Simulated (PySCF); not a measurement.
Gas-phase reaction: B(CH3)3 + C3H4 (allene) = BH3 + 2 C3H5 (allyl)

Method: PySCF energies plus ideal-gas RRHO corrections (1 bar). † marks an energy on the PBE0/def2-TZVP geometry and frequencies; other levels use their own. MP2 and CCSD(T) freeze the core. 6-31G* has spherical d functions here. Open shells (unrestricted): C3H5 (allyl) (multiplicity 2); the rest are closed-shell singlets. B3LYP is the form with VWN-RPA correlation. MP2 isn't extrapolated to the basis-set limit. CCSD(T) isn't extrapolated to the basis-set limit. Warning, spin contamination: C3H5 (allyl) (CCSD(T)/def2-SVP†, HF/6-31G*, MP2/def2-SVP†, MP2/def2-TZVPP†).

```json
[
 {"level": "B3LYP/def2-TZVP†", "ΔH°(298 K), kJ": "332"},
 {"level": "BLYP/def2-TZVP†", "ΔH°(298 K), kJ": "___"},
 {"level": "CCSD(T)/def2-SVP†", "ΔH°(298 K), kJ": "___"},
 {"level": "HF/6-31G*", "ΔH°(298 K), kJ": "175"},
 {"level": "MP2/def2-SVP†", "ΔH°(298 K), kJ": "___"},
 {"level": "MP2/def2-TZVPP†", "ΔH°(298 K), kJ": "424"},
 {"level": "PBE0/def2-TZVP", "ΔH°(298 K), kJ": "___"},
 {"level": "r2SCAN/def2-TZVP†", "ΔH°(298 K), kJ": "339"},
 {"level": "LDA/def2-TZVP†", "ΔH°(298 K), kJ": "442"},
 {"level": "ωB97M-V/def2-TZVP†", "ΔH°(298 K), kJ": "374"}
]
```

Task: Some entries are withheld; supply them.

Result: 
- BLYP/def2-TZVP†, ΔH°(298 K), kJ: 326
- CCSD(T)/def2-SVP†, ΔH°(298 K), kJ: 349
- MP2/def2-SVP†, ΔH°(298 K), kJ: 412
- PBE0/def2-TZVP, ΔH°(298 K), kJ: 357
